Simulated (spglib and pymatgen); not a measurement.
Space group Pbam (No. 55); a = 7.9775 Å, b = 17.8257 Å, c = 3.5205 Å, α = β = γ = 90.00°

```
atom  site  symmetry       x       y       z
----  ----  --------  ------  ------  ------
Tm      2a     ..2/m  0.0000  0.0000  0.0000
Tm      4g       ..m  0.2457  0.2214  0.0000
Tm      4g       ..m  0.1178  0.4126  0.0000
In      4h       ..m  0.2942  0.0696  0.5000
In      4h       ..m  0.4268  0.3481  0.5000
Ni      4h       ..m  0.0246  0.3046  0.5000
```

Task: Decompose the zone-centre vibrations into irreducible representations and say which are IR or Raman active.

Result: Point group mmm, 22 atoms in the primitive cell, 66 modes. Γ = 10Ag + 10B1g + 5B2g + 5B3g + 6Au + 6B1u + 12B2u + 12B3u. Acoustic: B1u + B2u + B3u. IR active: 5B1u + 11B2u + 11B3u. Raman active: 10Ag + 10B1g + 5B2g + 5B3g. Silent: 6Au. (Labels as in phonopy's character tables, standard setting.)

Task: State what symmetry allows for the dielectric, piezoelectric and elastic tensors.

Result: 
```
Item                                                                                   Result
------------------------  -------------------------------------------------------------------
Point group                                                                               mmm
Centre of inversion                                                                       yes
Chiral (Sohncke) group                                                                     no
Spontaneous polarisation                                                            forbidden
Dielectric tensor                                       3 independent; non-zero ε11, ε22, ε33
Piezoelectric tensor                                                                 all zero
Elastic tensor            9 independent; non-zero C11, C12, C13, C22, C23, C33, C44, C55, C66
```

(Cartesian frame: a along x, b in the xy plane; Voigt indices.)

The structure is the DFT-relaxed one (GGA, GGA+U or r2SCAN) of Materials Project entry mp-1191271. Analysis: spglib and pymatgen, 0.01 Å.
